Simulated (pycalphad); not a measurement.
## Phase fractions of Al-9.785Sn-7.121Zn (wt.%)

All values are pycalphad results on the COST 507 light-alloy database (1999) (1 atm), not direct measurements. The database dates from 1999; later assessments differ in places, in temperatures and in the compounds included. Amounts are mole fractions of atoms.

```json
[
 {"T (°C)": "647", "liquid": "1.000", "fcc": "-", "bct (Sn)": "-", "hcp (Zn)": "-"},
 {"T (°C)": "607", "liquid": "0.351", "fcc": "0.649", "bct (Sn)": "-", "hcp (Zn)": "-"},
 {"T (°C)": "567", "liquid": "0.107", "fcc": "0.893", "bct (Sn)": "-", "hcp (Zn)": "-"},
 {"T (°C)": "527", "liquid": "0.051", "fcc": "0.949", "bct (Sn)": "-", "hcp (Zn)": "-"},
 {"T (°C)": "487", "liquid": "___", "fcc": "___", "bct (Sn)": "-", "hcp (Zn)": "-"},
 {"T (°C)": "447", "liquid": "0.035", "fcc": "0.965", "bct (Sn)": "-", "hcp (Zn)": "-"},
 {"T (°C)": "407", "liquid": "0.032", "fcc": "0.968", "bct (Sn)": "-", "hcp (Zn)": "-"},
 {"T (°C)": "367", "liquid": "0.031", "fcc": "0.969", "bct (Sn)": "-", "hcp (Zn)": "-"},
 {"T (°C)": "327", "liquid": "0.030", "fcc": "0.970", "bct (Sn)": "-", "hcp (Zn)": "-"},
 {"T (°C)": "287", "liquid": "0.029", "fcc": "0.971", "bct (Sn)": "-", "hcp (Zn)": "-"},
 {"T (°C)": "247", "liquid": "0.028", "fcc": "0.972", "bct (Sn)": "-", "hcp (Zn)": "-"},
 {"T (°C)": "207", "liquid": "-", "fcc": "0.975", "bct (Sn)": "0.025", "hcp (Zn)": "-"},
 {"T (°C)": "167", "liquid": "-", "fcc": "0.975", "bct (Sn)": "0.025", "hcp (Zn)": "-"},
 {"T (°C)": "127", "liquid": "-", "fcc": "___", "bct (Sn)": "0.025", "hcp (Zn)": "___"},
 {"T (°C)": "87", "liquid": "-", "fcc": "0.956", "bct (Sn)": "0.025", "hcp (Zn)": "0.019"}
]
```

Problem. Fill in the missing entries.

Solution. 
- 487, liquid: 0.040
- 487, fcc: 0.960
- 127, fcc: 0.966
- 127, hcp (Zn): 0.008
